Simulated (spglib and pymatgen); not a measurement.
# Cs2TlCrF6: a form to analyse

A powder of Cs$_{2}$TlCrF$_{6}$ is cubic.

Simulated powder pattern, Ag Kα, λ = 0.560885 Å (kinematic, ideal powder, no thermal factors, no anomalous dispersion; the 18 strongest lines at most, above 1 %, up to 2θ = 30°):

```csv
2θ (°),I/Imax (%)
5.96,10
9.74,100
11.43,14
13.79,33
15.04,11
16.92,45
17.95,4.8
19.56,23
20.46,4.6
21.89,26
22.71,2.6
24.01,7.7
24.76,2.6
25.97,29
26.67,5.2
27.79,3.6
28.45,2.3
29.52,14
```

Question: What lattice and cell parameters give these lines?

Answer: With 1/d² = (h² + k² + l²)/a², the values of sin²θ stand in the ratios 3 : 8 : 11 : 16 : 19 : 24 : 27 : 32 : 35 : 40 : 43 : 48 : 51 : 56 : 59 : 64 : 67 : 72. Centring F, a = b = c = 9.3410 Å, α = β = γ = 90.00°. Lines: 5.96° (111), 9.74° (220), 11.43° (311), 13.79° (400), 15.04° (331), 16.92° (422), 17.95° (333)+(511), 19.56° (440), 20.46° (531), 21.89° (620), 22.71° (533), 24.01° (444), 24.76° (711)+(551), 25.97° (642), 26.67° (731)+(553), 27.79° (800), 28.45° (733), 29.52° (822)+(660). The structure behind the pattern has space group Fm-3m (No. 225); the lines alone need not fix it.

Coordinates from mp-1112495 of the Materials Project (computed, not measured). Analysis: spglib and pymatgen, 0.01 Å.
